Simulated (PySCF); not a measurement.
Gas-phase reaction: InI + 2 HI ⇌ InI3 + H2

Energies from PySCF, thermal terms from the rigid-rotor harmonic-oscillator model, ideal gas at 1 bar. † marks an energy on the PBE0/def2-TZVP geometry and frequencies; other levels use their own. CCSD(T) freezes the core. All species are closed-shell singlets. I, In: scalar-relativistic def2 core potential, no spin-orbit coupling. CCSD(T) isn't extrapolated to the basis-set limit; its ΔH°(298 K) is -174.1 kJ in def2-SVP and -173.5 kJ in def2-TZVPP. The harmonic model lacks anharmonicity and excited electronic states, which grow with temperature; levels with a mode under 35 cm⁻¹ are left out. Soft modes under 120 cm⁻¹ make the harmonic entropy rough for InI3.

```tsv
level	ΔE electronic, kJ	ΔH°(298 K), kJ	ΔS°(298 K), J/K	ΔG°(600 K), kJ
BLYP/def2-TZVP†	-129	-125	-151	-36
CCSD(T)/def2-SVP†	-178	-174	-151	-85
PBE0/def2-QZVP†	-178	-174	-151	-85
PBE0/def2-SVP†	-169	-166	-151	-77
PBE0/def2-TZVP	-179	-175	-151	-86
```
ΔH° is lowest at PBE0/def2-TZVP and highest at BLYP/def2-TZVP†. No reference value is set beside these.
